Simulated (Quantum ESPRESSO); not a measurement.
Rb$_{3}$NaH$_{4}$, space group Pm-3m (No. 221):

```xyz
8
Lattice="5.8440 0.0000 0.0000 0.0000 5.8440 0.0000 0.0000 0.0000 5.8440" Properties=species:S:1:pos:R:3 pbc="T T T"
Rb     0.0000     0.0000     2.9220
Rb     2.9220     0.0000     0.0000
Rb     0.0000     2.9220     0.0000
Na     2.9220     2.9220     2.9220
H      2.9220     2.9220     0.0000
H      0.0000     2.9220     2.9220
H      2.9220     0.0000     2.9220
H      0.0000     0.0000     0.0000
```
The cell comes from the Materials Project (a computed structure). It is Rb3NaH4 in Pm-3m; whether this form has been observed was not checked. Stability against distortions was not tested.

```tsv
site	Wyckoff letter	site symmetry
Rb	d	4/mmm
Na	b	m-3m
H1	c	4/mmm
H2	a	m-3m
```

Cores are frozen.

Where does symmetry force the field gradient to vanish or to be axial, and what does the PAW reconstruction of the field gradient on a scalar-relativistic PBE ground state (a modified build of Quantum ESPRESSO, JTH datasets) give?


| site | by symmetry | Vzz (a.u.) | η_Q |
|---|---|---|---|
| Rb | axial, η = 0 (an axis of order 3 or more) | under 0.02 | – |
| Na | vanishes (cubic site) | 0 | – |
| H1 | axial, η = 0 (an axis of order 3 or more) | under 0.02 | – |
| H2 | vanishes (cubic site) | 0 | – |
